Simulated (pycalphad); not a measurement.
Source of the numbers: pycalphad with the COST 507 light-alloy database (1999); pressure 1 atm. The database dates from 1999; later assessments differ in places, in temperatures and in the compounds included.

Molar enthalpy of Al-1.15Zn-2.88Sn (at.%) in equilibrium (SER reference):

```
T (K)  H (kJ/mol)           phases
-----  ----------  ---------------
1100        34.69           LIQUID
1050        33.11           LIQUID
1000        31.52           LIQUID
950         29.94           LIQUID
925         29.15           LIQUID
900         23.46  LIQUID + FCC_A1
850         16.76  FCC_A1 + LIQUID
800         14.59  FCC_A1 + LIQUID
750         12.92  FCC_A1 + LIQUID
700         11.35  FCC_A1 + LIQUID
650          9.84  FCC_A1 + LIQUID
600          8.39  FCC_A1 + LIQUID
550          6.97  FCC_A1 + LIQUID
500          5.59  FCC_A1 + LIQUID
475          4.70  FCC_A1 + BCT_A5
450          4.03  FCC_A1 + BCT_A5
400          2.72  FCC_A1 + BCT_A5
350          1.44  FCC_A1 + BCT_A5
```

Cooling from 925 K to 475 K, across the freezing range, releases 24.4 kJ/mol, or 813 J/g. The slope is 32 J/(mol K) in the liquid and 27 J/(mol K) just below the solidus, where it includes any heat of precipitation. Liquidus 912 K, solidus 494 K. Changes were sought between steps of 25 K, so a narrower field can be missed.

FCC_A1 is fcc; BCT_A5 is bct (Sn).
